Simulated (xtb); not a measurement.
A run for xtb: GFN2-xTB on AlF, 2S+1 = 1, a spin state set in the input, which need not be the lowest, a point of a bond scan (R = 1.822 Å).

```
$ xtb mol.xyz --gfn 2 --sp --chrg 0 --uhf 0
2

F      0.00000000     0.00000000     0.00000000
Al     0.00000000     0.00000000     1.82181400
```

Problem. Give the final energy of this run.

Solution. -5.8255 hartree.
